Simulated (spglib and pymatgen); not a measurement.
Space group I4/m (No. 87); a = b = 6.272 Å, c = 9.107 Å, α = β = γ = 90.00°

```json
[
 {"atom": "K", "site": "2b", "symmetry": "4/m..", "x": "0.0000", "y": "0.0000", "z": "0.5000"},
 {"atom": "Rb", "site": "4d", "symmetry": "-4..", "x": "0.0000", "y": "0.5000", "z": "0.2500"},
 {"atom": "Sc", "site": "2a", "symmetry": "4/m..", "x": "0.0000", "y": "0.0000", "z": "0.0000"},
 {"atom": "F", "site": "8h", "symmetry": "m..", "x": "0.1615", "y": "0.2780", "z": "0.0000"},
 {"atom": "F", "site": "4e", "symmetry": "4..", "x": "0.0000", "y": "0.0000", "z": "0.2223"}
]
```

In the conventional cell, repeated periodically, the Rb atom at (0.0000, 0.5000, 0.2500) of the first cell is replaced by Y; no atom relaxes.

Problem. Which space group has the crystal after this change?

Solution. Tetragonal, point group -4 (order 4, from 8), Pearson symbol tP20. Geometry alone; nothing is said of energy. Sites in one of the equivalent settings:

Space group P-4 (No. 81); a = b = 6.272 Å, c = 9.107 Å, α = β = γ = 90.00°

```csv
atom,site,symmetry,x,y,z
K,2g,2..,0.5000,0.0000,0.2500
Y,1c,-4..,0.5000,0.5000,0.0000
Rb,1a,-4..,0.0000,0.0000,0.0000
Sc,2g,2..,0.0000,0.5000,0.2500
F,4h,1,0.2780,0.3385,0.2500
F,4h,1,0.2220,0.1615,0.7500
F,2g,2..,0.0000,0.5000,0.0277
Rb,1b,-4..,0.0000,0.0000,0.5000
Rb,1d,-4..,0.5000,0.5000,0.5000
F,2g,2..,0.0000,0.5000,0.4723
```

Coordinates from mp-9348 of the Materials Project (computed, not measured). Analysis: spglib and pymatgen, 0.01 Å.
